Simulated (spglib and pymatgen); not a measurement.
## TbCuSi structure problem

An unreduced description of a crystal follows.

```
TbCuSi
1.0
   -2.06018     3.56835     0.00000
   -2.06018     3.56835     7.59914
    4.12037     0.00000     0.00000
Cu Si Tb
2 2 2
Direct
  0.32723   0.59554   0.82427
  0.16056   0.09554   0.49094
  0.82723   0.09554   0.82427
  0.66056   0.59554   0.49094
  0.24390   0.34554   0.15760
  0.74390   0.84554   0.15760
```

Task: Find the space group, the conventional cell and the occupied Wyckoff positions.

Result: Hexagonal, point group 6/mmm, Pearson symbol hP6; the primitive cell holds 6 atoms. Sites, in one of the equivalent choices of origin:

Space group P6₃/mmc (No. 194); a = b = 4.120 Å, c = 7.599 Å, α = β = 90.00°, γ = 120.00°

```
atom  site  symmetry       x       y       z
----  ----  --------  ------  ------  ------
Tb      2a      -3m.  0.0000  0.0000  0.0000
Si      2d      -6m2  0.6667  0.3333  0.2500
Cu      2c      -6m2  0.3333  0.6667  0.2500
```

The structure is the DFT-relaxed one (GGA, GGA+U or r2SCAN) of Materials Project entry mp-5514. Worked out with spglib and pymatgen to 0.01 Å.
